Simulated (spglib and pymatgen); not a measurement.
Space group P6/mmm (No. 191); a = b = 9.0915 Å, c = 3.8489 Å, α = β = 90.00°, γ = 120.00°

| atom | site | symmetry | x | y | z |
|---|---|---|---|---|---|
| Nd | 1a | 6/mmm | 0.0000 | 0.0000 | 0.0000 |
| Nd | 2d | -6m2 | 0.3333 | 0.6667 | 0.5000 |
| Ga | 6k | m2m | 0.3123 | 0.3123 | 0.5000 |
| Co | 3f | mmm | 0.0000 | 0.5000 | 0.0000 |
| Co | 6l | mm2 | 0.1824 | 0.3648 | 0.0000 |

The cell is strained by -3 % along [100]; perpendicular directions and fractional coordinates are kept.

Give the symmetry of the changed crystal and its independent sites.

Orthorhombic, point group mmm (order 8, from 24), Pearson symbol oS36. (No energy is implied.) Sites in one of the equivalent settings:

Space group Cmmm (No. 65); a = 8.819 Å, b = 15.747 Å, c = 3.849 Å, α = 90.00°, β = 90.00°, γ = 90.00°

```json
[
 {"atom": "Nd", "site": "2a", "symmetry": "mmm", "x": "0.0000", "y": "0.0000", "z": "0.0000"},
 {"atom": "Nd", "site": "4j", "symmetry": "m2m", "x": "0.5000", "y": "0.1667", "z": "0.5000"},
 {"atom": "Ga", "site": "8q", "symmetry": "..m", "x": "0.1561", "y": "0.1561", "z": "0.5000"},
 {"atom": "Ga", "site": "4h", "symmetry": "2mm", "x": "0.1877", "y": "0.5000", "z": "0.5000"},
 {"atom": "Co", "site": "4e", "symmetry": "..2/m", "x": "0.2500", "y": "0.2500", "z": "0.0000"},
 {"atom": "Co", "site": "2b", "symmetry": "mmm", "x": "0.0000", "y": "0.5000", "z": "0.0000"},
 {"atom": "Co", "site": "8p", "symmetry": "..m", "x": "0.2736", "y": "0.0912", "z": "0.0000"},
 {"atom": "Co", "site": "4i", "symmetry": "m2m", "x": "0.0000", "y": "0.1824", "z": "0.0000"}
]
```

Coordinates from mp-1189391 of the Materials Project (computed, not measured). By spglib and pymatgen, symprec 0.01 Å.
